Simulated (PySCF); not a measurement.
Gas-phase reaction: 4 vinylsilane + C2H6 → 4 CH3SiH + 2 C3H7 (n-propyl)

Method: PySCF energies plus ideal-gas RRHO corrections (1 bar). † marks an energy on the PBE0/def2-TZVP geometry and frequencies; other levels use their own. MP2 freezes the core. Open shells (unrestricted): C3H7 (n-propyl) (multiplicity 2); the rest are closed-shell singlets. CH3SiH: computed as isolated molecules; such fragments, hydroxides, amides, oligomers or adducts are transient or little studied in the gas. MP2 isn't extrapolated to the basis-set limit.

| level | ΔH°(298 K), kJ |
|---|---|
| HF/def2-TZVP† | 676 |
| MP2/def2-SVP† | ___ |
| PBE/def2-SVP | ___ |
| PBE/def2-TZVP† | 708 |
| PBE0/def2-QZVP† | 702 |
| PBE0/def2-SVP† | ___ |
| PBE0/def2-TZVP | ___ |
| r2SCAN/def2-TZVP† | 742 |
| ωB97M-V/def2-TZVP† | 720 |

What belongs in the gaps?


- MP2/def2-SVP†, ΔH°(298 K), kJ: 758
- PBE/def2-SVP, ΔH°(298 K), kJ: 703
- PBE0/def2-SVP†, ΔH°(298 K), kJ: 689
- PBE0/def2-TZVP, ΔH°(298 K), kJ: 705
